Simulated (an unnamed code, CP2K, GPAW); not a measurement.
**One structure in several programs: Ti₂H (P1, 6 atoms in the cell)**

Self-consistent single point.

```xyz
6
Lattice="4.2292 0.0000 0.0000 0.0000 4.2292 0.0000 0.0000 0.0000 4.2292" Properties=species:S:1:pos:R:3 pbc="T T T"
Ti     1.0784     3.1655     1.0752
Ti     3.1622     3.1803     3.1585
Ti     3.1452     1.0776     1.0657
Ti     1.0526     1.0630     3.1617
H      0.0083     0.0099    -0.0168
H      2.1263     2.0768     2.1287
```

Shared settings, as the unnamed code writes them: kpoints.mp_grid.grid = 5 5 5; scf.occupations.method = fermi_dirac; scf.occupations.width = 0.1 eV. Potentials and cutoffs stand in the table.

```json
[
 {"code": "GPAW", "model": "LDA (Perdew-Wang 92), GPAW PAW datasets LDA (gpaw-data 1.0.1)", "pressure (GPa)": "-7.00", "largest force (eV/Å)": "0.688", "cutoff": "800 eV"},
 {"code": "unnamed code", "model": "LDA (PW92), PAW files made with PBE", "pressure (GPa)": "-7.23", "largest force (eV/Å)": "0.683", "cutoff": "420 eV"},
 {"code": "CP2K", "model": "LDA (Pade form), GPW, DZVP-MOLOPT-SR-GTH basis, GTH-PADE potentials (GTH_POTENTIALS)", "pressure (GPa)": "-7.26", "largest force (eV/Å)": "0.676", "cutoff": "grid 600 Ry"}
]
```

Size of the force on each atom (eV/Å): Sizes of forces hide their directions.

```tsv
code	Ti1	Ti2	Ti3	Ti4	H5	H6
GPAW	0.415	0.266	0.688	0.271	0.231	0.330
unnamed code	0.411	0.263	0.683	0.268	0.229	0.330
CP2K	0.409	0.268	0.676	0.274	0.224	0.326
```

On the unnamed code's run: spin polarisation is off.

The spread over the programs that give each value: pressure within 0.26 GPa; largest force within 0.012 eV/Å.

CP2K uses small atom-centred bases, whose incompleteness enters pressures, forces and empty levels differently from a plane-wave cutoff. The unnamed code's pressure is given at a fixed set of plane waves, as the other plane-wave codes print theirs; with its correction for the finite basis it is -7.18 GPa.

The starting cell comes from a database of computed structures (which also holds hypothetical and non-ambient phases and stackings), without a prior relaxation at this level. Its atoms were displaced at random from the sites of space group no. 224.

Keys are those of the unnamed code.
